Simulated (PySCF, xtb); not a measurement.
GeH₄Se₂, SMILES [SeH][GeH2][SeH]. One conformer was computed; it need not be the lowest.

Harmonic wavenumbers (cm⁻¹) from GFN2-xTB (xtb) at its own minimum, in rising order: 82, 97, 152, 236, 270, 346, 519, 546, 638, 678, 806, 1808, 1879, 2045, 2054.

Task: What does PBE0-D3(BJ)/def2-SVP (PySCF) give at its own minimum? (An estimate is asked for; the answer gives what the named calculation found.)

Result: 80, 164, 185, 270, 311, 409, 569, 648, 740, 765, 851, 2156, 2168, 2457, 2458. Paired by order, the mean absolute difference is 138 cm⁻¹ and the zero-point energies are 17.4 and 20.3 kcal/mol.
